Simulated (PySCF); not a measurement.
Gas-phase reaction: C2F5 → 3 F + 2 CF

Method: PySCF energies plus ideal-gas RRHO corrections (1 bar). † marks an energy on the PBE0/def2-TZVP geometry and frequencies; other levels use their own. 6-31G* has spherical d functions here. Open shells (unrestricted): C2F5 (multiplicity 2), F (multiplicity 2), CF (multiplicity 2). Spin-orbit splitting is ignored; it lowers the true energy and changes the entropy of F, CF. B3LYP is the form with VWN-RPA correlation. C2F5: computed as isolated molecules; such fragments, hydroxides, amides, oligomers or adducts are transient or little studied in the gas.

| level | ΔH°(298 K), kJ |
|---|---|
| B3LYP/6-31G* | 1648 |
| B3LYP/def2-TZVP† | 1587 |
| M06-2X/def2-TZVP† | ___ |
| PBE0/def2-SVP† | ___ |
| PBE0/def2-TZVP | 1651 |
| r2SCAN/def2-TZVP† | ___ |
| LDA/def2-TZVP† | ___ |
| ωB97M-V/def2-TZVP† | 1633 |

Fill in the missing entries.


- M06-2X/def2-TZVP†, ΔH°(298 K), kJ: 1650
- PBE0/def2-SVP†, ΔH°(298 K), kJ: 1715
- r2SCAN/def2-TZVP†, ΔH°(298 K), kJ: 1671
- LDA/def2-TZVP†, ΔH°(298 K), kJ: 2075
